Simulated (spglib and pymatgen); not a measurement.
Pr2NiPtO6: a form to analyse

```
CELL_PARAMETERS angstrom
      5.51601     0.00000     0.00000
      0.00000     5.80502     0.00000
     -5.50733     0.00000     7.88732
ATOMIC_POSITIONS crystal
  Pr 0.73166 0.56479 0.74938
  Pr 0.26834 0.43521 0.25062
  Pr 0.26834 0.06479 0.75062
  Pr 0.73166 0.93521 0.24938
  Ni 0.50000 0.00000 0.50000
  Ni 0.50000 0.50000 0.00000
  Pt 0.00000 0.00000 0.00000
  Pt 0.00000 0.50000 0.50000
  O  0.84996 0.96953 0.75075
  O  0.15004 0.03047 0.24925
  O  0.15004 0.46953 0.74925
  O  0.84996 0.53047 0.25075
  O  0.75369 0.29519 0.94780
  O  0.24631 0.70481 0.05220
  O  0.24631 0.79519 0.55220
  O  0.75369 0.20481 0.44780
  O  0.64885 0.80062 0.94957
  O  0.35115 0.19938 0.05043
  O  0.35115 0.30062 0.55043
  O  0.64885 0.69938 0.44957
```

Q: Convert this structure to an XYZ file.

A: 
```xyz
20
Lattice="5.5160 0.0000 0.0000 0.0000 5.8050 0.0000 -5.5073 0.0000 7.8873" Properties=species:S:1:pos:R:3 pbc="T T T"
Pr    -0.0912     3.2786     5.9106
Pr     0.0999     2.5264     1.9767
Pr    -2.6537     0.3761     5.9204
Pr     2.6624     5.4289     1.9669
Ni     0.0043     0.0000     3.9437
Ni     2.7580     2.9025     0.0000
Pt     0.0000     0.0000     0.0000
Pt    -2.7537     2.9025     3.9437
O      0.5538     5.6281     5.9214
O     -0.5451     0.1769     1.9659
O     -3.2987     2.7256     5.9096
O      3.3074     3.0794     1.9777
O     -1.0625     1.7136     7.4756
O      1.0712     4.0914     0.4117
O     -1.6825     4.6161     4.3554
O      1.6912     1.1889     3.5319
O     -1.6505     4.6476     7.4896
O      1.6592     1.1574     0.3978
O     -1.0945     1.7451     4.3414
O      1.1031     4.0599     3.5459
```

Coordinates from mp-1209764 of the Materials Project (computed, not measured). By spglib and pymatgen, symprec 0.01 Å.
